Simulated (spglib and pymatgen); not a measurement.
Space group I4₁/amd, origin choice 1 (No. 141); a = b = 9.7480 Å, c = 6.1585 Å, α = β = γ = 90.00°

```csv
atom,site,symmetry,x,y,z
Pr,4b,-4m2,0.0000,0.0000,0.5000
Si,8c,.2/m.,0.0000,0.2500,0.1250
Ni,4a,-4m2,0.0000,0.0000,0.0000
Ni,32i,1,0.2036,0.1252,0.1860
```

### Question
Do the factor-group analysis of the Γ-point phonons.

### Answer
Point group 4/mmm, 24 atoms in the primitive cell, 72 modes. Γ = 3A1g + 3A2g + 5B1g + 3B2g + 8Eg + 4A1u + 7A2u + 4B1u + 5B2u + 11Eu. Acoustic: A2u + Eu. IR active: 6A2u + 10Eu. Raman active: 3A1g + 5B1g + 3B2g + 8Eg. Silent: 3A2g + 4A1u + 4B1u + 5B2u. (Labels as in phonopy's character tables, standard setting.)

### Question
Can this crystal be polar, piezoelectric or chiral, and how many independent tensor components has it?

### Answer
```
Quantity                                                                                Value
------------------------  -------------------------------------------------------------------
Point group                                                                             4/mmm
Centre of inversion                                                                       yes
Chiral (Sohncke) group                                                                     no
Spontaneous polarisation                                                            forbidden
Dielectric tensor                                       2 independent; non-zero ε11, ε22, ε33
Piezoelectric tensor                                                                 all zero
Elastic tensor            6 independent; non-zero C11, C12, C13, C22, C23, C33, C44, C55, C66
```

(Cartesian frame: a along x, b in the xy plane; Voigt indices.)

Structure: Materials Project mp-1190679, relaxed with DFT. (spglib and pymatgen; tolerance 0.01 Å.)
